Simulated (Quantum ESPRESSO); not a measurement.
```
CELL_PARAMETERS angstrom
      0.00000     4.72624     4.72624
      4.72624     0.00000     4.72624
      4.72624     4.72624     0.00000
ATOMIC_POSITIONS crystal
  Cs 0.50000 0.50000 0.50000
  Rb 0.75000 0.75000 0.75000
  Rb 0.25000 0.25000 0.25000
  Ga 0.00000 0.00000 0.00000
  F  0.79571 0.20429 0.20429
  F  0.20429 0.79571 0.79571
  F  0.20429 0.79571 0.20429
  F  0.79571 0.20429 0.79571
  F  0.20429 0.20429 0.79571
  F  0.79571 0.79571 0.20429
```
The cell comes from the Materials Project (a computed structure). It is CsRb2GaF6 in Fm-3m; whether this form has been observed was not checked. Stability against distortions was not tested.

A lattice sum over point charges, one formal value an element (Cs +1, Rb +1, Ga +3, F -1), with no Sternheimer factor, costs far less than a self-consistent run. Taken along the main axis of each site's self-consistent tensor, it gives:

```csv
site,"V along that axis, point charges (a.u.)"
"F (atoms 5, 6, 7, 8, 9, 10)",0.104
```

How do the values of the PAW reconstruction of the field gradient on a scalar-relativistic PBE ground state (a modified build of Quantum ESPRESSO, JTH datasets) compare?


```tsv
site	Vzz, PAW (a.u.)	PAW over point charges
F	0.826	8.0
```
  Cores are frozen. Against all-electron runs on small test molecules, this scheme's |Vzz| missed by −6 to +4 % (−29 % in KF) on F.
